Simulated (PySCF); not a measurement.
Gas-phase reaction: SiH₃Cl → SiH₂ + H + Cl

Method: PySCF energies plus ideal-gas RRHO corrections (1 bar). The comparison is the NASA 1993 polynomial table, which mixes measured and estimated data. † marks an energy on the PBE0/def2-TZVP geometry and frequencies; other levels use their own. 6-31G* has spherical d functions here. Open shells (unrestricted): H (multiplicity 2), Cl (multiplicity 2, electronic degeneracy 6); the rest are closed-shell singlets. Spin-orbit splitting is ignored; it lowers the true energy and changes the entropy of Cl. B3LYP is the form with VWN-RPA correlation. The harmonic model lacks anharmonicity and excited electronic states, which grow with temperature; levels with a mode under 35 cm⁻¹ are left out. The table's entry may be an old estimate for SiH₃Cl, SiH₂ (not checked at source).

| level | ΔH°(298 K), kJ | minus table | ΔG°(1600 K), kJ |
|---|---|---|---|
| table | 726.5 | - | 322.6 |
| B3LYP/6-31G* | 711.9 | -14.6 | 312.6 |
| HF/6-31G* | 592.5 | -134.0 | 189.5 |
| PBE0/def2-QZVP† | 746.1 | 19.6 | 346.7 |
| r2SCAN/def2-TZVP† | 764.5 | 38.0 | 365.0 |
| LDA/def2-TZVP† | 825.1 | 98.6 | 425.7 |
